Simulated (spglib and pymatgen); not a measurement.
A powder of Mn2As is tetragonal.

Simulated powder pattern, Cu Kα, λ = 1.54184 Å (kinematic, ideal powder, no thermal factors, no anomalous dispersion; the 18 strongest lines at most, above 1 %, up to 2θ = 90°):

| 2θ (°) | I/Imax (%) |
|---|---|
| 13.98 | 7.1 |
| 28.17 | 5.5 |
| 28.43 | 18 |
| 35.11 | 29 |
| 37.76 | 14 |
| 37.96 | 71 |
| 42.83 | 21 |
| 45.60 | 100 |
| 50.02 | 32 |
| 50.49 | 60 |
| 58.96 | 5.1 |
| 68.31 | 19 |
| 73.82 | 19 |
| 74.20 | 17 |
| 80.29 | 13 |
| 80.66 | 5.7 |
| 86.51 | 11 |
| 89.67 | 8.7 |

Question: Index the lines and give the lattice centring and cell parameters.

Answer: Centring P, a = b = 3.6150 Å, c = 6.3349 Å, α = β = γ = 90.00°. Lines: 13.98° (001), 28.17° (002), 28.43° (101), 35.11° (110), 37.76° (102), 37.96° (111), 42.83° (003), 45.60° (112), 50.02° (103), 50.49° (200), 58.96° (211), 68.31° (203), 73.82° (213), 74.20° (220), 80.29° (105), 80.66° (204), 86.51° (311), 89.67° (223). The structure behind the pattern has space group P4/nmm, origin choice 1 (No. 129); the lines alone need not fix it.

Coordinates from mp-610522 of the Materials Project (computed, not measured). Worked out with spglib and pymatgen to 0.01 Å.
